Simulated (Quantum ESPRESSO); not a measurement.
# Quick settings and what they miss: Tl2Pd3Se2 (P1, 7 atoms in the cell)

Self-consistent single point.

```xyz
7
Lattice="2.9300 1.6916 5.0270 -2.9300 1.6916 5.0270 0.0000 -3.3832 5.0270" Properties=species:S:1:pos:R:3 pbc="T T T"
Tl     0.0154    -0.0029    -0.0015
Tl     0.0074    -0.0105     7.5365
Pd    -0.0211     1.7067     5.0190
Pd    -1.4660    -0.8690     5.0531
Pd     1.4756    -0.8486     5.0104
Se    -0.0086     0.0020     3.2329
Se    -0.0027     0.0223    11.8521
```

Computed with PBEsol, GBRV 1.5 ultrasoft (PBESOL) pseudopotentials (plane waves; Quantum ESPRESSO).

Base settings: ecutwfc = 40 Ry; ecutrho = 320 Ry; occupations = smearing; smearing = fd; degauss = 0.0036749 Ry; K_POINTS = automatic 3 3 3 0 0 0; conv_thr = 1e-10 Ry; mixing_beta = 0.4.

Tight run (finer mesh or higher cutoff; not a proven limit): ecutwfc: 40 Ry → 56 Ry; ecutrho: 320 Ry → 448 Ry; conv_thr: 1e-10 Ry → 7.3e-11 Ry; K_POINTS: automatic 3 3 3 0 0 0 → automatic 5 5 5 0 0 0. It gave Fermi level (on the code's own zero) 11.38 eV; pressure -3.44 GPa; largest force (vector length) 0.345 eV/Å.

Quick runs, as changes from the base:
- A: the base itself
- B: ecutwfc: 40 Ry → 32 Ry; ecutrho: 320 Ry → 256 Ry; K_POINTS: automatic 3 3 3 0 0 0 → automatic 2 2 2 0 0 0
- C: ecutwfc: 40 Ry → 20 Ry; ecutrho: 320 Ry → 160 Ry; smearing: fd → cold; degauss: 0.0036749 Ry → 0.0147 Ry; conv_thr: 1e-10 Ry → 7.3e-06 Ry; K_POINTS: automatic 3 3 3 0 0 0 → automatic 4 4 4 0 0 0
- D: ecutwfc: 40 Ry → 20 Ry; ecutrho: 320 Ry → 160 Ry; K_POINTS: automatic 3 3 3 0 0 0 → automatic 2 2 2 0 0 0
- E: conv_thr: 1e-10 Ry → 7.3e-05 Ry; K_POINTS: automatic 3 3 3 0 0 0 → automatic 4 4 4 1 1 1

Energies are extrapolated to zero smearing width, which holds to low order in the width alone (under cold and Methfessel-Paxton smearing the free energy itself is taken).

Dashes: pressure of C, E, not trusted under this conv_thr with d or f elements.

The count of work is k-points × plane waves × bands × iterations; it is no time. Core times come from one kind of shared machine and are given to one figure; runs under 30 s give none.

The starting cell comes from a database of computed structures (which also holds hypothetical and non-ambient phases and stackings), without a prior relaxation at this level. Its atoms were displaced at random from the sites of space group no. 166. Spin polarisation is off. In the base run, with a pressure of about -4 GPa the cell is away from its equilibrium volume at this level. Without a gap this mesh is coarse (it stands for a supercell whose shortest vector is 18 Å).

```csv
run,energy less tight (meV/atom),pressure less tight (GPa),largest miss in a force vector (eV/Å),count of work / tight,core time / tight (rough)
A,31.3,-0.39,0.154,0.13,0.2
B,202.9,-4.97,0.019,0.058,0.1
C,6812.5,–,0.105,0.090,0.1
D,6773.8,-209.09,0.097,0.033,0.09
E,16.7,–,0.030,0.16,0.3
```

Among the runs at the tight run's level, the energy misses run from 16.7 to 6812.5 meV/atom.

Left out of this page: 1 run of the series outside the window shown, repeating another row's setting, or not comparable.
